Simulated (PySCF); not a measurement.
Gas-phase reaction: SnH3F + SnF2 → SnH2 + SnHF3

Energies from PySCF, thermal terms from the rigid-rotor harmonic-oscillator model, ideal gas at 1 bar. † marks an energy on the PBE0/def2-TZVP geometry and frequencies; other levels use their own. MP2 freezes the core. All species are closed-shell singlets. Sn: scalar-relativistic def2 core potential, no spin-orbit coupling. SnH3F, SnH2, SnHF3: computed as isolated molecules; such fragments, hydroxides, amides, oligomers or adducts are transient or little studied in the gas. MP2 isn't extrapolated to the basis-set limit.

MP2/def2-SVP† gives ΔH°(298 K) = 118 kJ.

**Question.** What do PBE0/def2-QZVP†, MP2/def2-TZVPP†, PBE/def2-SVP give?

**Answer.** PBE0/def2-QZVP†: 137 kJ; MP2/def2-TZVPP†: 137 kJ; PBE/def2-SVP: 137 kJ. For scale, ΔH°(298 K) is 118 kJ at this level, 135 kJ at ωB97M-V/def2-TZVP†, and runs from 114 to 208 kJ over the 18 levels computed.
